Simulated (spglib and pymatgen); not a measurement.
Ta6Fe7 in R-3m

Space group R-3m, hexagonal axes (No. 166); a = 4.8623 Å, b = 4.8623 Å, c = 26.2227 Å, α = 90.00°, β = 90.00°, γ = 120.00°

```
atom  site  symmetry       x       y       z
----  ----  --------  ------  ------  ------
Ta      6c        3m  0.0000  0.0000  0.1664
Ta      6c        3m  0.0000  0.0000  0.3453
Ta      6c        3m  0.0000  0.0000  0.4494
Fe      3a       -3m  0.0000  0.0000  0.0000
Fe     18h        .m  0.3298  0.1649  0.0750
```

Problem. Decompose the zone-centre vibrations into irreducible representations and say which are IR or Raman active.

Solution. Point group -3m, 13 atoms in the primitive cell, 39 modes. Γ = 5A1g + A2g + 6Eg + A1u + 6A2u + 7Eu. Acoustic: A2u + Eu. IR active: 5A2u + 6Eu. Raman active: 5A1g + 6Eg. Silent: A2g + A1u. (Labels as in phonopy's character tables, standard setting.)

Coordinates from mp-1104956 of the Materials Project (computed, not measured). By spglib and pymatgen, symprec 0.01 Å.
